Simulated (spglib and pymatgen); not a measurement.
```
CELL_PARAMETERS angstrom
      4.22641     0.00000     0.00000
      0.00000     4.22641     0.00000
      0.00000     0.00000     8.45195
ATOMIC_POSITIONS crystal
  Ba 0.50000 0.50000 0.00000
  Sr 0.50000 0.50000 0.50000
  Zr 0.00000 0.00000 0.74690
  Zr 0.00000 0.00000 0.25310
  O  0.50000 0.00000 0.74437
  O  0.50000 0.00000 0.25563
  O  0.00000 0.50000 0.74437
  O  0.00000 0.50000 0.25563
  O  0.00000 0.00000 0.50000
  O  0.00000 0.00000 0.00000
```

Q: Find the space group, the conventional cell and the occupied Wyckoff positions.

A: Tetragonal, point group 4/mmm, Pearson symbol tP10; the primitive cell holds 10 atoms. Sites, in one of the equivalent choices of origin:

Space group P4/mmm (No. 123); a = b = 4.2264 Å, c = 8.4520 Å, α = β = γ = 90.00°

```csv
atom,site,symmetry,x,y,z
Ba,1c,4/mmm,0.5000,0.5000,0.0000
Sr,1d,4/mmm,0.5000,0.5000,0.5000
Zr,2g,4mm,0.0000,0.0000,0.2531
O,4i,2mm.,0.0000,0.5000,0.2556
O,1b,4/mmm,0.0000,0.0000,0.5000
O,1a,4/mmm,0.0000,0.0000,0.0000
```

The structure is the DFT-relaxed one (GGA, GGA+U or r2SCAN) of Materials Project entry mp-1521172. (spglib and pymatgen; tolerance 0.01 Å.)
